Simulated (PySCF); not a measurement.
These are PySCF with B3LYP-D3(BJ)/def2-TZVP values and carry that method's errors. Gas-phase values, no solvent. One relaxed conformer stands for a flexible species; it need not be the lowest. B3LYP has the VWN-RPA correlation part, as in Gaussian. 

Reference species (SMILES): `BC=C` (neutral, multiplicity 1).

| Quantity | Value |
|---|---|
| HOMO | -8.25 eV |

Changed species: `C=BC`.

### Question
Give the shifts of the HOMO.

### Answer
the HOMO goes up by 2.28 eV, to -5.97 eV.
